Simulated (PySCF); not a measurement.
Gas-phase reaction: Ge3H8 + 3 HCl = 3 GeHCl + 4 H2

Energies from PySCF, thermal terms from the rigid-rotor harmonic-oscillator model, ideal gas at 1 bar. † marks an energy on the PBE0/def2-TZVP geometry and frequencies; other levels use their own. MP2 and CCSD(T) freeze the core. 6-31G* has spherical d functions here. All species are closed-shell singlets. B3LYP is the form with VWN-RPA correlation. Ge: all electrons, no relativistic terms. GeHCl: computed as isolated molecules; such fragments, hydroxides, amides, oligomers or adducts are transient or little studied in the gas. MP2 isn't extrapolated to the basis-set limit. CCSD(T) isn't extrapolated to the basis-set limit.

B3LYP/6-31G* gives ΔH°(298 K) = 115 kJ.

**Question.** What do BLYP/def2-TZVP†, CCSD(T)/def2-SVP†, MP2/def2-TZVPP† give?

**Answer.** BLYP/def2-TZVP†: 92 kJ; CCSD(T)/def2-SVP†: 271 kJ; MP2/def2-TZVPP†: 281 kJ. For scale, ΔH°(298 K) is 115 kJ at this level, 202 kJ at ωB97M-V/def2-TZVP†, and runs from 92 to 324 kJ over the 18 levels computed († marks an energy on the PBE0/def2-TZVP geometry).
